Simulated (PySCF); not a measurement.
Gas-phase reaction: 2 GaCl2 + 4 H + N2 = 2 GaCl2NH2

Energies from PySCF (xtb for GFN2), thermal terms from the rigid-rotor harmonic-oscillator model, ideal gas at 1 bar. † marks an energy on the PBE0/def2-TZVP geometry and frequencies; other levels use their own. 6-31G* has spherical d functions here. Open shells (unrestricted): GaCl2 (multiplicity 2), H (multiplicity 2); the rest are closed-shell singlets. GFN2 has no spin-polarisation term. Ga: all electrons, no relativistic terms. GaCl2, GaCl2NH2: computed as isolated molecules; such fragments, hydroxides, amides, oligomers or adducts are transient or little studied in the gas. Warning, point group unlike the PBE0 one: GaCl2NH2 (GFN2-xTB).

PBE/def2-TZVP† gives ΔH°(298 K) = -1171 kJ.

Question: What do GFN2-xTB, HF/6-31G*, HF/def2-TZVP† give?

Answer: GFN2-xTB: -1494 kJ; HF/6-31G*: -874 kJ; HF/def2-TZVP†: -916 kJ. For scale, ΔH°(298 K) is -1171 kJ at this level, -1231 kJ at ωB97M-V/def2-TZVP†, and runs from -1494 to -874 kJ over the 20 levels computed.
